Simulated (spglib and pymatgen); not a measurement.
# K₂GaSb₂ in Pnma

Space group Pnma (No. 62); a = 15.1460 Å, b = 10.4078 Å, c = 9.2097 Å, α = β = γ = 90.00°

```tsv
atom	site	symmetry	x	y	z
K	8d	1	0.0148	0.5263	0.2706
K	8d	1	0.2347	0.0301	0.9114
Ga	4c	.m.	0.4052	0.2500	0.4171
Ga	4c	.m.	0.1784	0.2500	0.2248
Sb	4c	.m.	0.3470	0.2500	0.1543
Sb	4c	.m.	0.0691	0.2500	0.0042
Sb	4c	.m.	0.1287	0.2500	0.4947
Sb	4c	.m.	0.2024	0.7500	0.1343
```

**Question.** Expand the sites to the full conventional cell.

**Answer.** 40 atoms, in fractional coordinates:

```json
[
 {"atom": "K", "x": "0.0148", "y": "0.5263", "z": "0.2706"},
 {"atom": "K", "x": "0.0148", "y": "0.9737", "z": "0.2706"},
 {"atom": "K", "x": "0.4852", "y": "0.0263", "z": "0.7706"},
 {"atom": "K", "x": "0.4852", "y": "0.4737", "z": "0.7706"},
 {"atom": "K", "x": "0.5148", "y": "0.5263", "z": "0.2294"},
 {"atom": "K", "x": "0.5148", "y": "0.9737", "z": "0.2294"},
 {"atom": "K", "x": "0.9852", "y": "0.0263", "z": "0.7294"},
 {"atom": "K", "x": "0.9852", "y": "0.4737", "z": "0.7294"},
 {"atom": "K", "x": "0.2347", "y": "0.0301", "z": "0.9114"},
 {"atom": "K", "x": "0.2347", "y": "0.4699", "z": "0.9114"},
 {"atom": "K", "x": "0.2653", "y": "0.5301", "z": "0.4114"},
 {"atom": "K", "x": "0.2653", "y": "0.9699", "z": "0.4114"},
 {"atom": "K", "x": "0.7347", "y": "0.0301", "z": "0.5886"},
 {"atom": "K", "x": "0.7347", "y": "0.4699", "z": "0.5886"},
 {"atom": "K", "x": "0.7653", "y": "0.5301", "z": "0.0886"},
 {"atom": "K", "x": "0.7653", "y": "0.9699", "z": "0.0886"},
 {"atom": "Ga", "x": "0.0948", "y": "0.7500", "z": "0.9171"},
 {"atom": "Ga", "x": "0.4052", "y": "0.2500", "z": "0.4171"},
 {"atom": "Ga", "x": "0.5948", "y": "0.7500", "z": "0.5829"},
 {"atom": "Ga", "x": "0.9052", "y": "0.2500", "z": "0.0829"},
 {"atom": "Ga", "x": "0.1784", "y": "0.2500", "z": "0.2248"},
 {"atom": "Ga", "x": "0.3216", "y": "0.7500", "z": "0.7248"},
 {"atom": "Ga", "x": "0.6784", "y": "0.2500", "z": "0.2752"},
 {"atom": "Ga", "x": "0.8216", "y": "0.7500", "z": "0.7752"},
 {"atom": "Sb", "x": "0.1530", "y": "0.7500", "z": "0.6543"},
 {"atom": "Sb", "x": "0.3470", "y": "0.2500", "z": "0.1543"},
 {"atom": "Sb", "x": "0.6530", "y": "0.7500", "z": "0.8457"},
 {"atom": "Sb", "x": "0.8470", "y": "0.2500", "z": "0.3457"},
 {"atom": "Sb", "x": "0.0691", "y": "0.2500", "z": "0.0042"},
 {"atom": "Sb", "x": "0.4309", "y": "0.7500", "z": "0.5042"},
 {"atom": "Sb", "x": "0.5691", "y": "0.2500", "z": "0.4958"},
 {"atom": "Sb", "x": "0.9309", "y": "0.7500", "z": "0.9958"},
 {"atom": "Sb", "x": "0.1287", "y": "0.2500", "z": "0.4947"},
 {"atom": "Sb", "x": "0.3713", "y": "0.7500", "z": "0.9947"},
 {"atom": "Sb", "x": "0.6287", "y": "0.2500", "z": "0.0053"},
 {"atom": "Sb", "x": "0.8713", "y": "0.7500", "z": "0.5053"},
 {"atom": "Sb", "x": "0.2024", "y": "0.7500", "z": "0.1343"},
 {"atom": "Sb", "x": "0.2976", "y": "0.2500", "z": "0.6343"},
 {"atom": "Sb", "x": "0.7024", "y": "0.7500", "z": "0.3657"},
 {"atom": "Sb", "x": "0.7976", "y": "0.2500", "z": "0.8657"}
]
```

Coordinates from mp-30077 of the Materials Project (computed, not measured). (spglib and pymatgen; tolerance 0.01 Å.)
